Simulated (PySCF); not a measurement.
Computed Raman spectrum (relative Raman activity) of a molecule C₄H₅BO₂. The structure is a stationary point at PBE-D3(BJ)/def2-SVP. One conformer was computed; it need not be the lowest. Calculation: PBE-D3(BJ)/def2-SVP (PySCF). No scaling factor is applied to the harmonic values.

ν (cm⁻¹): 348 (vw), 475 (vw), 609 (vw), 674 (vw), 966 (w), 1112 (vw), 1133 (w), 1240 (w), 1329 (vw), 1392 (m), 1431 (vw), 1625 (m), 1835 (w), 2973 (vs), 3048 (s), 3055 (m), 3078 (vs), 3153 (m) (against the strongest line: vs over 80 %, s over 45 %, m over 15 %, w over 4 %, vw less)

### Question
Pick the molecule that these values belong to.
A) C#C[C@H]1COB1O
B) CC#CB(O)C=O
C) C=CB1OCC1=O
D) O=C(O)B1C=CC1

### Answer
C, C=CB1OCC1=O
